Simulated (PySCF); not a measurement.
Gas-phase reaction: 2 SiCl₃OH = 2 SiCl₂ + O₂ + 2 HCl

Computed with PySCF (xtb for GFN2) and rigid-rotor harmonic-oscillator thermochemistry at 1 bar. † marks an energy on the PBE0/def2-TZVP geometry and frequencies; other levels use their own. CCSD(T) freezes the core. 6-31G* has spherical d functions here. Open shells (unrestricted): O₂ (multiplicity 3); the rest are closed-shell singlets. GFN2 has no spin-polarisation term. B3LYP is the form with VWN-RPA correlation. SiCl₃OH: computed as isolated molecules; such fragments, hydroxides, amides, oligomers or adducts are transient or little studied in the gas. CCSD(T) isn't extrapolated to the basis-set limit; its ΔH°(298 K) is 1024.6 kJ in def2-SVP and 1117.7 kJ in def2-TZVPP. The harmonic model lacks anharmonicity and excited electronic states, which grow with temperature; levels with a mode under 35 cm⁻¹ are left out. Internal rotation in SiCl₃OH is treated as a harmonic vibration of one conformer, which makes the entropy rough.

ΔH° and ΔS° at 298 K: B3LYP/6-31G* 982 kJ, 440 J/K; CCSD(T)/def2-SVP† 1025 kJ, 438 J/K; GFN2-xTB 1243 kJ, 426 J/K; HF/6-31G* 1003 kJ, 445 J/K.

Question: With the heat capacities included, give log10 K (1 bar) at 500, 1000, 1200, 1600, 1800 K from B3LYP/6-31G*, CCSD(T)/def2-SVP†, GFN2-xTB, HF/6-31G*.

Answer: 
| T (K) | B3LYP/6-31G* | CCSD(T)/def2-SVP† | GFN2-xTB | HF/6-31G* |
|---|---|---|---|---|
| 500 | -79.6 | -84.2 | -107.7 | -81.6 |
| 1000 | -28.8 | -31.2 | -43.2 | -29.6 |
| 1200 | -20.4 | -22.4 | -32.6 | -21.1 |
| 1600 | -10.1 | -11.6 | -19.4 | -10.5 |
| 1800 | -6.7 | -8.0 | -15.0 | -7.0 |
